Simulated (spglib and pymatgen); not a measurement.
Space group P-1 (No. 2); a = 11.3291 Å, b = 11.3846 Å, c = 11.5027 Å, α = 66.74°, β = 87.19°, γ = 60.67°

```csv
atom,site,symmetry,x,y,z
Cs,1f,-1,0.5000,0.0000,0.5000
Y,2i,1,0.3247,0.7236,0.2898
Y,2i,1,0.2775,0.6468,0.0153
Y,2i,1,0.0926,0.6069,0.2920
Y,2i,1,0.0350,0.0377,0.6763
Y,2i,1,0.1062,0.0558,0.0007
C,2i,1,0.1517,0.7797,0.1213
C,2i,1,0.0771,0.8547,0.1971
I,2i,1,0.5532,0.5292,0.1685
I,2i,1,0.6122,0.0394,0.8413
I,2i,1,0.7750,0.1442,0.4989
I,2i,1,0.1660,0.3122,0.8465
I,2i,1,0.6811,0.0955,0.1705
I,2i,1,0.9773,0.2454,0.1706
I,2i,1,0.0672,0.2994,0.4970
I,2i,1,0.2620,0.3747,0.1827
I,2i,1,0.3584,0.4325,0.5011
```

Question: Which lines does a powder of this crystal give with Cu Kα radiation (λ = 1.54184 Å)?

Answer: Simulated powder pattern, Cu Kα, λ = 1.54184 Å (kinematic, ideal powder, no thermal factors, no anomalous dispersion; the 30 strongest lines at most, above 1 %, up to 2θ = 90°):

```tsv
2θ (°)	d (Å)	I/Imax (%)	hkl
9.38	9.431	13	(110)
25.19	3.535	34	(232)
25.22	3.532	34	(3 1 -1)
25.71	3.465	32	(003)+(311)
25.78	3.456	31	(1 -2 0)
28.44	3.138	100	(-1 2 3)
29.80	2.999	6.3	(1 1 -3)
30.00	2.979	79	(312)
30.03	2.975	78	(2 3 -1)
33.32	2.689	7.7	(4 2 -1)+(141)
41.75	2.163	30	(235)
41.81	2.160	29	(3 1 -4)
41.87	2.158	60	(152)+(-4 1 1)
42.28	2.138	27	(541)+(452)
43.64	2.074	24	(1 -2 3)
50.10	1.821	6.7	(544)
50.17	1.818	6.7	(621)
50.18	1.818	6.4	(5 4 -2)
51.00	1.791	6.3	(315)
51.08	1.788	6.3	(4 -1 2)+(3 -3 0)
51.71	1.768	13	(464)
51.77	1.766	13	(6 2 -2)
52.85	1.732	13	(006)
52.99	1.728	13	(2 -4 0)
58.85	1.569	11	(-2 4 6)+(572)
62.34	1.489	7.0	(624)
62.43	1.488	6.7	(4 6 -2)
67.38	1.390	6.3	(158)
67.52	1.387	6.4	(075)
67.54	1.387	6.4	(-5 3 4)
```

Coordinates from mp-669309 of the Materials Project (computed, not measured). By spglib and pymatgen, symprec 0.01 Å.
